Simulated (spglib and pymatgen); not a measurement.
## Pr2CdRh2: one structure

```
CELL_PARAMETERS angstrom
      7.58295     0.00000     0.00000
      0.00000     7.58295     0.00000
      0.00000     0.00000     3.97548
ATOMIC_POSITIONS crystal
  Pr 0.67133 0.17133 0.50000
  Pr 0.32867 0.82867 0.50000
  Pr 0.82867 0.67133 0.50000
  Pr 0.17133 0.32867 0.50000
  Cd 0.00000 0.00000 0.00000
  Cd 0.50000 0.50000 0.00000
  Rh 0.13021 0.63021 0.00000
  Rh 0.86979 0.36979 0.00000
  Rh 0.36979 0.13021 0.00000
  Rh 0.63021 0.86979 0.00000
```

Task: Write the same structure as an XYZ file.

Result: 
```xyz
10
Lattice="7.5830 0.0000 0.0000 0.0000 7.5830 0.0000 0.0000 0.0000 3.9755" Properties=species:S:1:pos:R:3 pbc="T T T"
Pr     5.0907     1.2992     1.9877
Pr     2.4923     6.2838     1.9877
Pr     6.2838     5.0907     1.9877
Pr     1.2992     2.4923     1.9877
Cd     0.0000     0.0000     0.0000
Cd     3.7915     3.7915     0.0000
Rh     0.9874     4.7789     0.0000
Rh     6.5956     2.8041     0.0000
Rh     2.8041     0.9874     0.0000
Rh     4.7789     6.5956     0.0000
```

Structure: Materials Project mp-1205724, relaxed with DFT. Worked out with spglib and pymatgen to 0.01 Å.
